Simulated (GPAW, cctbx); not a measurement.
# Reading charge transfer from structure factors

Cu4BrCl3, P-43m (no. 215), a = 5.5110 Å, b = 5.5110 Å, c = 5.5110 Å, α = 90.00°, β = 90.00°, γ = 90.00°.

| atom | mult. | x | y | z |
| --- | --- | --- | --- | --- |
| Br1 | 1 | 0 | 0 | 0 |
| Cu1 | 4 | 0.2608 | 0.2608 | 0.2608 |
| Cl1 | 3 | 0 | 1/2 | 1/2 |

The cell is our own: ordered zincblende alloy in the eight-atom cube, 1 of 4 Cl sites given to Br.

Absolute values of the static structure factors of the conventional cell from DFT (PBE, GPAW) against free spherical atoms, in electrons:

```csv
hkl,d (Å),free atoms,crystal
010,5.511,9.89,9.91
011,3.897,17.30,17.28
111,3.182,121.41,121.51
020,2.756,29.12,28.67
021,2.465,21.99,21.93
121,2.250,19.34,19.29
022,1.948,140.49,140.22
122,1.837,9.27,9.27
030,1.837,31.50,31.46
031,1.743,13.34,13.32
```

**Question.** Which way does charge move, and which reflections show it best?

Project each element's phase sum on the total phase. |F| rises if density moves to atoms that scatter in phase and falls if it moves to atoms that scatter against it; the rule is for low angles, since changes of shape take over beyond. Where all elements are in phase the terms compete, and the compactness of the donor's and the acceptor's density matters too.

| hkl | Br in phase | Cu in phase | Cl in phase | change (e) | (%) |
| --- | --- | --- | --- | --- | --- |
| 010 | +1.0 | -0.3 | -1.0 | +0.01 | +0.1 |
| 011 | +1.0 | 0.0 | -1.0 | -0.02 | -0.1 |
| 111 | +0.6 | +3.3 | +1.7 | +0.10 | +0.1 |
| 020 | -1.0 | +4.0 | -3.0 | -0.45 | -1.6 |
| 021 | +1.0 | +0.3 | -1.0 | -0.06 | -0.3 |
| 121 | +0.8 | +0.3 | -0.8 | -0.05 | -0.3 |
| 022 | +1.0 | +3.9 | +3.0 | -0.27 | -0.2 |
| 122 | +1.0 | -0.3 | -1.0 | 0.00 | 0.0 |

Low-angle reflections that set elements apart and change by more than 0.05 e: 020, 021 and 121 (010, 011 and 122 hardly move and tell little). The signs fit a gain of density on Br and Cl and a loss on Cu. The best witness is 020, -1.6 %, where Cl enters with -3.0. The real-space density agrees: Voronoi charges Br -0.11, Cu +0.13, Cl -0.14 e. The shortest bond, Cu–Cl, has Δρ = +0.05 e/Å³ at its midpoint, low for a shared bond; with the charge transfer this is a polar contact. Limits: no Hubbard U on Cu.

Run times and hardware (Cu4BrCl3), on shared hosts:

| program | run | level | atoms | k-mesh | cutoff | hardware | wall time |
| --- | --- | --- | --- | --- | --- | --- | --- |
| GPAW | relaxation | PBE | 8 | 4×4×4 | 650 eV | 4 MPI ranks of Intel Xeon at 2.60GHz (Ice Lake) | 1.7 min |
| GPAW | SCF and density | PBE | 8 | 4×4×4 | 600 eV | 4 MPI ranks of Intel Xeon at 2.60GHz (Ice Lake) | 17 s |
| cctbx | structure factors | – | – | – | – | 1 thread of Intel Xeon at 2.60GHz (Ice Lake) | 0.27 s |

Each time is that of one step. Some steps read the files of earlier runs, which need not all be listed here.

[Outputs are excerpts: Python notices, other lines and further rows are left out; steps that failed or that the build refused (PBEsol, TPSS) are not shown.]

[Logs are printed without paths, hosts, clocks, repeated set-up lines and the standing remarks that a program may print on its own settings, such as how far it seeks lower states.]
